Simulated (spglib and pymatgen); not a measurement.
```cif
data_C4O12Rb8
_chemical_formula_sum 'Rb8 C4 O12'
_space_group_name_H-M_alt 'P21/c'
_space_group_IT_number 14
_space_group_name_Hall '-P 2ybc'
_cell_length_a 5.85858
_cell_length_b 10.02755
_cell_length_c 7.40690
_cell_angle_alpha 90.000
_cell_angle_beta 98.432
_cell_angle_gamma 90.000
loop_
_atom_site_label
_atom_site_type_symbol
_atom_site_symmetry_multiplicity
_atom_site_Wyckoff_symbol
_atom_site_fract_x
_atom_site_fract_y
_atom_site_fract_z
_atom_site_occupancy
Rb1 Rb 4 e 0.26237 0.27540 0.02509 1
Rb2 Rb 4 e 0.24057 0.91780 0.18869 1
C1 C 4 e 0.75130 0.08220 0.23919 1
O1 O 4 e 0.07046 0.65334 0.28556 1
O2 O 4 e 0.58768 0.13326 0.31727 1
O3 O 4 e 0.26279 0.45943 0.31775 1
```

### Question
How many optical modes are there at Γ, of which symmetry, and which show in IR and Raman spectra?

### Answer
Point group 2/m, 24 atoms in the primitive cell, 72 modes. Γ = 18Ag + 18Bg + 18Au + 18Bu. Acoustic: Au + 2Bu. IR active: 17Au + 16Bu. Raman active: 18Ag + 18Bg. Silent: none. (Labels as in phonopy's character tables, standard setting.)

Coordinates from mp-4138 of the Materials Project (computed, not measured). (spglib and pymatgen; tolerance 0.01 Å.)
